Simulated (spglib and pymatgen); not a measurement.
Eu(AlSe2)2: orthorhombic, a = 6.2230 Å, b = 10.9075 Å, c = 10.9408 Å, α = 90.00°, β = 90.00°, γ = 90.00°.

**Question.** Give the spacings of the planes (101) and (2 0 -1) and the angle between them.

**Answer.** d(101) = 5.409 Å, d(2 0 -1) = 2.993 Å, angle between normals 45.5°; both lie in the zone [010].

**Question.** Give the spacings of the planes (210) and (032) and the angle between them.

**Answer.** d(210) = 2.992 Å, d(032) = 3.028 Å, angle between normals 76.8°; both lie in the zone [1 -2 3].

**Question.** Give the spacings of the planes (1 -2 1) and (331) and the angle between them.

**Answer.** d(1 -2 1) = 3.841 Å, d(331) = 1.778 Å, angle between normals 76.0°; both lie in the zone [-5 2 9].

Coordinates from mp-1103552 of the Materials Project (computed, not measured). Worked out with spglib and pymatgen to 0.01 Å.
